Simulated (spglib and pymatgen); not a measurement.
Space group Imma (No. 74); a = 5.7099 Å, b = 8.0319 Å, c = 5.7555 Å, α = 90.00°, β = 90.00°, γ = 90.00°

```
atom  site  symmetry       x       y       z
----  ----  --------  ------  ------  ------
Eu      4e       mm2  0.0000  0.2500  0.5091
Nb      4a     2/m..  0.0000  0.0000  0.0000
O       4e       mm2  0.0000  0.2500  0.0723
O       8g       .2.  0.2500  0.5393  0.2500
```

Question: What layers does a cut along (010) meet, and what is the surface unit cell?

Answer: Surface mesh 5.710 Å × 5.755 Å, angle 90.0°, area 32.86 Å². The stacking repeats (up to a lateral shift) every 4.016 Å. Layers (atoms within 0.1 Å grouped), per mesh:

```json
[
 {"layer": "1", "height (Å)": "0.00", "atoms": "Eu2 O2", "gap to next (Å)": "1.69"},
 {"layer": "2", "height (Å)": "1.69", "atoms": "O2", "gap to next (Å)": "0.32"},
 {"layer": "3", "height (Å)": "2.01", "atoms": "Nb2", "gap to next (Å)": "0.32"},
 {"layer": "4", "height (Å)": "2.32", "atoms": "O2", "gap to next (Å)": "1.69"}
]
```

The structure is the DFT-relaxed one (GGA, GGA+U or r2SCAN) of Materials Project entry mp-1078341. Worked out with spglib and pymatgen to 0.01 Å.
